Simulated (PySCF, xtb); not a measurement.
CH₆O₂Si₂, SMILES [SiH2]([SiH3])C(=O)O. The values are those of a single conformer.

Harmonic wavenumbers (cm⁻¹) from GFN2-xTB (xtb) at its own minimum, in rising order: 15, 27, 84, 212, 361, 402, 416, 473, 479, 485, 584, 659, 694, 699, 768, 799, 806, 812, 1100, 1204, 1752, 2220, 2229, 2241, 2242, 2251, 3376.

Task: What does ωB97X-D3(BJ)/def2-SVP run with PySCF give at its own minimum? (Estimate from the structure and the level; the computed values follow.)

Result: 16, 93, 129, 255, 348, 407, 433, 476, 545, 609, 686, 711, 759, 791, 895, 938, 954, 956, 1179, 1321, 1871, 2246, 2256, 2259, 2267, 2279, 3759. Paired by order, the mean absolute difference is 77 cm⁻¹ and the zero-point energies are 39.2 and 42.1 kcal/mol.
